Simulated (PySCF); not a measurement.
Gas-phase reaction: trisilylamine ⇌ N + 3 SiH + 3 H₂

Computed with PySCF and rigid-rotor harmonic-oscillator thermochemistry at 1 bar. † marks an energy on the PBE0/def2-TZVP geometry and frequencies; other levels use their own. MP2 freezes the core. 6-31G* has spherical d functions here. Open shells (unrestricted): N (multiplicity 4), SiH (multiplicity 2, electronic degeneracy 4); the rest are closed-shell singlets. Spin-orbit splitting is ignored; it lowers the true energy and changes the entropy of SiH. MP2 isn't extrapolated to the basis-set limit; its ΔH°(298 K) is 1615.3 kJ in def2-SVP and 1705.9 kJ in def2-TZVPP. The harmonic model lacks anharmonicity and excited electronic states, which grow with temperature; levels with a mode under 35 cm⁻¹ are left out. Internal rotation in trisilylamine is treated as a harmonic vibration of one conformer, which makes the entropy rough.

```json
[
 {"level": "BLYP/def2-TZVP†", "ΔE electronic, kJ": "1618", "ΔH°(298 K), kJ": "1552", "ΔS°(298 K), J/K": "773", "ΔG°(1400 K), kJ": "455"},
 {"level": "HF/6-31G*", "ΔE electronic, kJ": "1296", "ΔH°(298 K), kJ": "1220", "ΔS°(298 K), J/K": "783", "ΔG°(1400 K), kJ": "100"},
 {"level": "HF/def2-TZVP†", "ΔE electronic, kJ": "1339", "ΔH°(298 K), kJ": "1273", "ΔS°(298 K), J/K": "773", "ΔG°(1400 K), kJ": "176"},
 {"level": "M06-2X/def2-TZVP†", "ΔE electronic, kJ": "1739", "ΔH°(298 K), kJ": "1673", "ΔS°(298 K), J/K": "773", "ΔG°(1400 K), kJ": "575"},
 {"level": "MP2/def2-SVP†", "ΔE electronic, kJ": "1681", "ΔH°(298 K), kJ": "1615", "ΔS°(298 K), J/K": "773", "ΔG°(1400 K), kJ": "518"},
 {"level": "PBE0/def2-TZVP", "ΔE electronic, kJ": "1734", "ΔH°(298 K), kJ": "1668", "ΔS°(298 K), J/K": "773", "ΔG°(1400 K), kJ": "570"},
 {"level": "r2SCAN/def2-TZVP†", "ΔE electronic, kJ": "1749", "ΔH°(298 K), kJ": "1683", "ΔS°(298 K), J/K": "773", "ΔG°(1400 K), kJ": "586"},
 {"level": "LDA/def2-TZVP†", "ΔE electronic, kJ": "1996", "ΔH°(298 K), kJ": "1930", "ΔS°(298 K), J/K": "773", "ΔG°(1400 K), kJ": "833"},
 {"level": "ωB97M-V/def2-TZVP†", "ΔE electronic, kJ": "1751", "ΔH°(298 K), kJ": "1685", "ΔS°(298 K), J/K": "773", "ΔG°(1400 K), kJ": "587"}
]
```
ΔH° is lowest at HF/6-31G* and highest at LDA/def2-TZVP†. No reference value is set beside these.
